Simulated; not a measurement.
CH4B, SMILES `[BH-]C` (triplet; the order of the spin states depends on the level) (charge -1, multiplicity 3). This triplet lies 0.25 eV above the relaxed singlet at the level frozen-core CCSD(T)/aug-cc-pVTZ // B3LYP-D3(BJ)/def2-TZVPD; other levels give the other order.

Computed with HSE06/aug-cc-pVTZ // B3LYP-D3(BJ)/def2-TZVPD.

Input for the program:
```yaml
crystal:
  periodic: [false, false, false]
  atoms:
    - { symbol: B, position_ang: [1.097361, -0.316563, -0.242024] }
    - { symbol: C, position_ang: [-0.464189, -0.042435, -0.039259] }
    - { symbol: H, position_ang: [2.032558, 0.271566, 0.240797] }
    - { symbol: H, position_ang: [-0.781801, 0.967589, -0.362718] }
    - { symbol: H, position_ang: [-0.797219, -0.137193, 1.012295] }
    - { symbol: H, position_ang: [-1.086711, -0.742964, -0.609091] }
basis:
  gaussian: { orbitals: aug-cc-pVTZ }
hamiltonian:
  xc: hse06
total_charge: -1
magnetization:
  spin_polarized: true
  initial_magnetization: 2
```

Output:

```
Functional definition: HSE06
688 factors; their error is unknown
94 factors; integrals over basis functions are off by at most 3.9e-6 eV
mean field evaluation 1: about -1771.5236 eV, gradient 1.9e1 eV
mean field evaluation 2: about -1761.3096 eV, gradient 3.5e1 eV
mean field evaluation 4: about -1773.8049 eV, gradient 2.6e0 eV
mean field evaluation 8: about -1773.8810 eV, gradient 1.6e-1 eV
mean field evaluation 16: about -1773.8672 eV, gradient 6.9e-4 eV
mean field evaluation 32: about -1772.0264 eV, gradient 6.2e0 eV
mean field evaluation 64: about -1773.7932 eV, gradient 5.8e-1 eV
mean field -1773.86720392 eV, -65.1884173735 hartree, gradient 2.4e-6 eV, S^2 2.004284; 10 other end points of the search recorded, 0 dependent functions left out
reference -1773.86725760 eV, -65.1884193465 hartree; 9, 7 occupied and 175, 177 virtual orbitals, 688 factors
Total energy: -1773.86725760 eV, -65.1884193465 hartree
```
